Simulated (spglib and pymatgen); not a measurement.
# Li$_{8}$TbO$_{6}$ in R-3

Space group R-3, hexagonal axes (No. 148); a = b = 5.644 Å, c = 16.201 Å, α = β = 90.00°, γ = 120.00°

| atom | site | symmetry | x | y | z |
|---|---|---|---|---|---|
| Li | 6c | 3. | 0.0000 | 0.0000 | 0.3534 |
| Li | 18f | 1 | 0.0160 | 0.3127 | 0.2105 |
| Tb | 3a | -3. | 0.0000 | 0.0000 | 0.0000 |
| O | 18f | 1 | 0.0158 | 0.3285 | 0.0857 |

Expand the sites to the full conventional cell.

45 atoms, in fractional coordinates:

```
atom       x       y       z
----  ------  ------  ------
Li    0.0000  0.0000  0.3534
Li    0.0000  0.0000  0.6466
Li    0.3333  0.6667  0.0201
Li    0.3333  0.6667  0.3133
Li    0.6667  0.3333  0.6867
Li    0.6667  0.3333  0.9799
Li    0.0160  0.3127  0.2105
Li    0.0206  0.3700  0.8772
Li    0.0366  0.6827  0.4562
Li    0.2967  0.9840  0.2105
Li    0.3127  0.2967  0.7895
Li    0.3173  0.3540  0.4562
Li    0.3493  0.9794  0.8772
Li    0.3540  0.0366  0.5438
Li    0.3700  0.3493  0.1228
Li    0.6300  0.6507  0.8772
Li    0.6460  0.9634  0.4562
Li    0.6507  0.0206  0.1228
Li    0.6827  0.6460  0.5438
Li    0.6873  0.7033  0.2105
Li    0.7033  0.0160  0.7895
Li    0.9634  0.3173  0.5438
Li    0.9794  0.6300  0.1228
Li    0.9840  0.6873  0.7895
Tb    0.0000  0.0000  0.0000
Tb    0.3333  0.6667  0.6667
Tb    0.6667  0.3333  0.3333
O     0.0048  0.3540  0.7524
O     0.0158  0.3285  0.0857
O     0.0206  0.6825  0.5810
O     0.3127  0.9842  0.0857
O     0.3175  0.3382  0.5810
O     0.3285  0.3127  0.9143
O     0.3382  0.0206  0.4190
O     0.3491  0.9952  0.7524
O     0.3540  0.3491  0.2476
O     0.6460  0.6509  0.7524
O     0.6509  0.0048  0.2476
O     0.6618  0.9794  0.5810
O     0.6715  0.6873  0.0857
O     0.6825  0.6618  0.4190
O     0.6873  0.0158  0.9143
O     0.9794  0.3175  0.4190
O     0.9842  0.6715  0.9143
O     0.9952  0.6460  0.2476
```

Structure: Materials Project mp-8425, relaxed with DFT. Worked out with spglib and pymatgen to 0.01 Å.
